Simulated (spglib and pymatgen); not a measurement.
Space group P-62m (No. 189); a = b = 12.646 Å, c = 3.883 Å, α = β = 90.00°, γ = 120.00°

```csv
atom,site,symmetry,x,y,z
Ce,3g,m2m,0.8138,0.8138,0.5000
Ce,2c,-6..,0.3333,0.6667,0.0000
Cu,6j,m..,0.2063,0.3798,0.0000
Cu,6k,m..,0.1176,0.4783,0.5000
Cu,3f,m2m,0.0000,0.5445,0.0000
Cu,3g,m2m,0.2901,0.2901,0.5000
Cu,1a,-62m,0.0000,0.0000,0.0000
P,6k,m..,0.3128,0.4856,0.5000
P,3f,m2m,0.0000,0.3601,0.0000
P,3f,m2m,0.1758,0.1758,0.0000
```

Task: Decompose the zone-centre vibrations into irreducible representations and say which are IR or Raman active.

Result: Point group -6m2, 36 atoms in the primitive cell, 108 modes. Γ = 11A1' + 11A2' + 25E' + 4A1'' + 10A2'' + 11E''. Acoustic: E' + A2''. IR active: 24E' + 9A2''. Raman active: 11A1' + 24E' + 11E''. Silent: 11A2' + 4A1''. (Labels as in phonopy's character tables, standard setting.)

The structure is the DFT-relaxed one (GGA, GGA+U or r2SCAN) of Materials Project entry mp-21684. Worked out with spglib and pymatgen to 0.01 Å.
